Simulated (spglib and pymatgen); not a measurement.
Space group Imm2 (No. 44); a = 3.352 Å, b = 15.994 Å, c = 5.796 Å, α = β = γ = 90.00°

```tsv
atom	site	symmetry	x	y	z
Ta	4d	m..	0.0000	0.2495	0.0046
In	2b	mm2	0.5000	0.0000	0.4751
S	4d	m..	0.0000	0.1536	0.6710
S	4d	m..	0.5000	0.1530	0.1711
```

Task: What layers does a cut along (110) meet, and what is the surface unit cell?

Result: Surface mesh 5.796 Å × 8.670 Å, angle 109.5°, area 47.36 Å². The stacking repeats (up to a lateral shift) every 3.280 Å. Layers (atoms within 0.1 Å grouped), per mesh:

| layer | height (Å) | atoms | gap to next (Å) |
|---|---|---|---|
| 1 | 0.00 | S | 0.31 |
| 2 | 0.31 | Ta | 0.32 |
| 3 | 0.63 | S | 0.50 |
| 4 | 1.14 | In | 0.50 |
| 5 | 1.64 | S | 0.32 |
| 6 | 1.96 | Ta | 0.31 |
| 7 | 2.27 | S | 1.01 |

The structure is the DFT-relaxed one (GGA, GGA+U or r2SCAN) of Materials Project entry mp-1218110. (spglib and pymatgen; tolerance 0.01 Å.)
